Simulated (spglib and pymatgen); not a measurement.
## CdCu2 structure problem

```yaml
crystal:
  lattice:
    - [5.01039, 0.00000, 0.00000]
    - [-2.50519, 4.33913, 0.00000]
    - [0.00000, 0.00000, 7.91557]
  atoms:
    - { symbol: Cd, position: [0.33333, 0.66667, 0.43885] }
    - { symbol: Cd, position: [0.66667, 0.33333, 0.56115] }
    - { symbol: Cd, position: [0.66667, 0.33333, 0.93885] }
    - { symbol: Cd, position: [0.33333, 0.66667, 0.06115] }
    - { symbol: Cu, position: [0.16898, 0.33796, 0.75000] }
    - { symbol: Cu, position: [0.83102, 0.66204, 0.25000] }
    - { symbol: Cu, position: [0.83102, 0.16898, 0.25000] }
    - { symbol: Cu, position: [0.16898, 0.83102, 0.75000] }
    - { symbol: Cu, position: [0.66204, 0.83102, 0.75000] }
    - { symbol: Cu, position: [0.33796, 0.16898, 0.25000] }
    - { symbol: Cu, position: [0.00000, 0.00000, 0.00000] }
    - { symbol: Cu, position: [0.00000, 0.00000, 0.50000] }
```

### Question
Give the reciprocal lattice vectors (with 2π) and the volume of the Brillouin zone.

### Answer
rows in 1/Å:
```
1.2540  0.7240  0.0000
0.0000  1.4480  0.0000
0.0000  0.0000  0.7938
```

Zone volume 1.441 Å⁻³.

### Question
Reduce the Γ-centred 6×6×4 Monkhorst–Pack mesh by symmetry and time reversal: how many points are left?

### Answer
21 of 144.

Structure: Materials Project mp-16775, relaxed with DFT. By spglib and pymatgen, symprec 0.01 Å.
